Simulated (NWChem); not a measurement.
Molecule: CClF2NOSi; SMILES O=C=N[Si](F)(F)Cl

```xyz
7

O      0.3426    -3.4595     0.0000
C      0.1104    -2.3113     0.0000
N     -0.1358    -1.1333     0.0000
Si    -0.3714     0.5275     0.0000
F     -1.2062     0.9491     1.2845
F     -1.2062     0.9491    -1.2845
Cl     1.4036     1.5170     0.0000
```
Atoms are numbered in this order, from 1.

Results from NWChem. Pople sets run with spherical d functions. STO-3G and 3-21G are far too small for this property and stand as cheap habits. All runs use the structure optimised with B3LYP/6-31G* (spherical d). Field at 589 nm.

Q: Among these, which level gives the lowest value of “anisotropy (bohr³)”?
A) B3LYP/def2-SVP
B) B3LYP/6-31G*
C) B3LYP/STO-3G

A: C, B3LYP/STO-3G. Values: B3LYP/STO-3G 28.5; B3LYP/def2-SVP 32.6; B3LYP/6-31G* 33.4
